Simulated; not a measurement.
composition TiAl, cell Ti24Al24, first heated far above this temperature, then brought to it, at a temperature that wasn't checked against the liquidus, so perhaps supercooled [in the run: it was liquid; mean temperature 1866 K (target 1870 K); density 3.33 g/cm³, volume +10 % from the start cell's; one k-point, which a denser mesh shifts by 0.0 GPa in pressure and 0.03 eV/Å in forces]. The atoms began on random sites, so units and networks may differ from a laboratory melt's. Bonds are counted up to Al-Al 3.82 Å, Al-Ti 3.90 Å, Ti-Ti 3.98 Å.

Task: What distribution of Ti-Al-Ti angles does PBE give?

Result: mean 97°, standard deviation 34°.
```
angle (°) | p (1/°)
      1.5 |  0.0000
      4.5 |  0.0000
      7.5 |  0.0000
     10.5 |  0.0000
     13.5 |  0.0000
     16.5 |  0.0000
     19.5 |  0.0000
     22.5 |  0.0000
     25.5 |  0.0000
     28.5 |  0.0000
     31.5 |  0.0000
     34.5 |  0.0001
     37.5 | # 0.0005
     40.5 | ### 0.0015
     43.5 | ####### 0.0033
     46.5 | ############ 0.0057
     49.5 | ################## 0.0084
     52.5 | ######################## 0.0115
     55.5 | ############################ 0.0132
     58.5 | ############################## 0.0141
     61.5 | ############################ 0.0134
     64.5 | ########################## 0.0122
     67.5 | ####################### 0.0108
     70.5 | #################### 0.0093
     73.5 | ################# 0.0079
     76.5 | ################ 0.0076
     79.5 | ############## 0.0066
     82.5 | ############## 0.0065
     85.5 | ############## 0.0067
     88.5 | ############## 0.0066
     91.5 | ################ 0.0074
     94.5 | ################# 0.0081
     97.5 | ################## 0.0087
    100.5 | ##################### 0.0097
    103.5 | ###################### 0.0102
    106.5 | ###################### 0.0104
    109.5 | ###################### 0.0103
    112.5 | ####################### 0.0108
    115.5 | ###################### 0.0105
    118.5 | ##################### 0.0100
    121.5 | ################### 0.0090
    124.5 | ################## 0.0085
    127.5 | ################# 0.0078
    130.5 | ############### 0.0072
    133.5 | ############### 0.0068
    136.5 | ############# 0.0061
    139.5 | ########### 0.0053
    142.5 | ############ 0.0054
    145.5 | ########## 0.0049
    148.5 | ########## 0.0046
    151.5 | ######### 0.0044
    154.5 | ######### 0.0040
    157.5 | ######## 0.0037
    160.5 | ####### 0.0034
    163.5 | ####### 0.0032
    166.5 | ##### 0.0024
    169.5 | #### 0.0020
    172.5 | ### 0.0014
    175.5 | ## 0.0009
    178.5 | # 0.0003
```
